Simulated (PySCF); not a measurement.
Gas-phase reaction: H₂O₂ = O₂ + 2 H

Method: PySCF energies plus ideal-gas RRHO corrections (1 bar). Table values come from the NASA 1993 polynomials. † marks an energy on the PBE0/def2-TZVP geometry and frequencies; other levels use their own. CCSD(T) freezes the core. Open shells (unrestricted): O₂ (multiplicity 3), H (multiplicity 2); the rest are closed-shell singlets. B3LYP is the form with VWN-RPA correlation. For this reaction the table lies outside the span of B3LYP, CCSD(T), M06-2X, MP2, PBE0, r2SCAN, ωB97M-V, ωB97X-V in their largest bases here; which side is off was not settled. CCSD(T) isn't extrapolated to the basis-set limit.

Levels: a) B3LYP/def2-TZVP†; b) CCSD(T)/def2-SVP†; c) PBE/def2-SVP; d) CCSD(T)/def2-TZVPP†; e) HF/def2-TZVP†.

Problem. Order the levels by the distance of their ΔH°(298 K) from the table for this reaction, closest first.

Solution. d (-17 kJ), a (-35 kJ), b (-67 kJ), c (-76 kJ), e (-209 kJ)

The table gives 572 kJ. The order holds for this reaction alone, and for the 1993 entries, some of which have been revised since.
